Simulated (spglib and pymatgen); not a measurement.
```
Cs4In2S5
1.0
    7.90608     0.00000     0.00000
    1.02030     9.77147     0.00000
    3.84397     2.90651    10.16046
Cs In S
8 4 10
Direct
  0.50520   0.78830   0.91280
  0.49480   0.21170   0.08720
  0.54470   0.18690   0.54470
  0.45530   0.81310   0.45530
  0.12020   0.17920   0.90400
  0.87980   0.82080   0.09600
  0.76780   0.47360   0.65910
  0.23220   0.52640   0.34090
  0.03250   0.00630   0.34120
  0.96750   0.99370   0.65880
  0.88100   0.41160   0.16590
  0.11900   0.58840   0.83410
  0.83680   0.85230   0.55760
  0.16320   0.14770   0.44240
  0.82180   0.14840   0.22860
  0.17820   0.85160   0.77140
  0.20240   0.48810   0.04200
  0.79760   0.51190   0.95800
  0.72530   0.51650   0.34160
  0.27470   0.48350   0.65840
  0.25200   0.89580   0.18800
  0.74800   0.10420   0.81200
```

What is the symmetry of this crystal? Give space group, standard cell and sites.

Triclinic, point group -1, Pearson symbol aP22; the primitive cell holds 22 atoms. Sites, in one of the equivalent choices of origin:

Space group P-1 (No. 2); a = 7.906 Å, b = 9.825 Å, c = 11.245 Å, α = 72.99°, β = 70.01°, γ = 84.04°

| atom | site | symmetry | x | y | z |
|---|---|---|---|---|---|
| Cs | 2i | 1 | 0.4948 | 0.2117 | 0.0872 |
| Cs | 2i | 1 | 0.5447 | 0.1869 | 0.5447 |
| Cs | 2i | 1 | 0.1202 | 0.1792 | 0.9040 |
| Cs | 2i | 1 | 0.2322 | 0.5264 | 0.3409 |
| In | 2i | 1 | 0.0325 | 0.0063 | 0.3412 |
| In | 2i | 1 | 0.8810 | 0.4116 | 0.1659 |
| S | 2i | 1 | 0.1632 | 0.1477 | 0.4424 |
| S | 2i | 1 | 0.8218 | 0.1484 | 0.2286 |
| S | 2i | 1 | 0.2024 | 0.4881 | 0.0420 |
| S | 2i | 1 | 0.2747 | 0.4835 | 0.6584 |
| S | 2i | 1 | 0.2520 | 0.8958 | 0.1880 |

The structure is the DFT-relaxed one (GGA, GGA+U or r2SCAN) of Materials Project entry mp-1190726. Worked out with spglib and pymatgen to 0.01 Å.
